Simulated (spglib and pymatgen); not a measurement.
## NbNiTe5 in Cmcm

Space group Cmcm (No. 63); a = 3.710 Å, b = 13.823 Å, c = 15.148 Å, α = 90.00°, β = 90.00°, γ = 90.00°

| atom | site | symmetry | x | y | z |
|---|---|---|---|---|---|
| Nb | 4c | m2m | 0.0000 | 0.5087 | 0.2500 |
| Ni | 4a | 2/m.. | 0.0000 | 0.0000 | 0.0000 |
| Te | 8f | m.. | 0.0000 | 0.6004 | 0.0748 |
| Te | 4c | m2m | 0.0000 | 0.1648 | 0.2500 |
| Te | 8f | m.. | 0.0000 | 0.0989 | 0.6438 |

Question: List all atoms of the conventional cell.

Answer: 28 atoms, in fractional coordinates:

```tsv
atom	x	y	z
Nb	0.0000	0.4913	0.7500
Nb	0.0000	0.5087	0.2500
Nb	0.5000	0.0087	0.2500
Nb	0.5000	0.9913	0.7500
Ni	0.0000	0.0000	0.0000
Ni	0.0000	0.0000	0.5000
Ni	0.5000	0.5000	0.0000
Ni	0.5000	0.5000	0.5000
Te	0.0000	0.3996	0.5748
Te	0.0000	0.3996	0.9252
Te	0.0000	0.6004	0.0748
Te	0.0000	0.6004	0.4252
Te	0.5000	0.1004	0.0748
Te	0.5000	0.1004	0.4252
Te	0.5000	0.8996	0.5748
Te	0.5000	0.8996	0.9252
Te	0.0000	0.1648	0.2500
Te	0.0000	0.8352	0.7500
Te	0.5000	0.3352	0.7500
Te	0.5000	0.6648	0.2500
Te	0.0000	0.0989	0.6438
Te	0.0000	0.0989	0.8562
Te	0.0000	0.9011	0.1438
Te	0.0000	0.9011	0.3562
Te	0.5000	0.4011	0.1438
Te	0.5000	0.4011	0.3562
Te	0.5000	0.5989	0.6438
Te	0.5000	0.5989	0.8562
```

The structure is the DFT-relaxed one (GGA, GGA+U or r2SCAN) of Materials Project entry mp-8999. Analysis: spglib and pymatgen, 0.01 Å.
